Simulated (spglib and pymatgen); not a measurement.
**YTiO3: a form to analyse**

The cell below is in an arbitrary setting: basis, origin, orientation and order of atoms are not standard.

```yaml
crystal:
  lattice:
    - [5.29266, 7.40305, -3.03229]
    - [-1.12165, 9.24874, 1.05906]
    - [4.45915, -2.69041, 1.21477]
  atoms:
    - { symbol: O, position: [0.79937, 0.29472, 0.14699] }
    - { symbol: O, position: [0.64657, 0.25529, 0.67754] }
    - { symbol: O, position: [0.14657, 0.13975, 0.68102] }
    - { symbol: O, position: [0.39007, 0.20402, 0.55629] }
    - { symbol: O, position: [0.54287, 0.85899, 0.78124] }
    - { symbol: O, position: [0.89007, 0.70402, 0.31527] }
    - { symbol: O, position: [0.29937, 0.79472, 0.90597] }
    - { symbol: O, position: [0.04287, 0.74345, 0.78472] }
    - { symbol: O, position: [0.64657, 0.63975, 0.06200] }
    - { symbol: O, position: [0.54287, 0.24345, 0.16570] }
    - { symbol: O, position: [0.14657, 0.75529, 0.29656] }
    - { symbol: O, position: [0.04287, 0.35899, 0.40026] }
    - { symbol: Ti, position: [0.84472, 0.99937, 0.73113] }
    - { symbol: Ti, position: [0.84472, 0.49937, 0.23113] }
    - { symbol: Ti, position: [0.34472, 0.99937, 0.23113] }
    - { symbol: Ti, position: [0.34472, 0.49937, 0.73113] }
    - { symbol: Y, position: [0.77320, 0.82089, 0.03047] }
    - { symbol: Y, position: [0.91624, 0.17785, 0.43179] }
    - { symbol: Y, position: [0.27320, 0.32089, 0.07483] }
    - { symbol: Y, position: [0.41624, 0.67785, 0.38743] }
```

**Question.** Reduce this cell to its standard setting and name the space group.

**Answer.** Orthorhombic, point group mmm, Pearson symbol oP20; the primitive cell holds 20 atoms. Sites, in one of the equivalent choices of origin:

Space group Pnma (No. 62); a = 5.718 Å, b = 7.702 Å, c = 5.348 Å, α = 90.00°, β = 90.00°, γ = 90.00°

| atom | site | symmetry | x | y | z |
|---|---|---|---|---|---|
| Y | 4c | .m. | 0.0715 | 0.2500 | 0.9778 |
| Ti | 4b | -1 | 0.0000 | 0.0000 | 0.5000 |
| O | 8d | 1 | 0.1981 | 0.5578 | 0.1905 |
| O | 4c | .m. | 0.4546 | 0.2500 | 0.1205 |

Structure: Materials Project mp-4355, relaxed with DFT. Worked out with spglib and pymatgen to 0.01 Å.
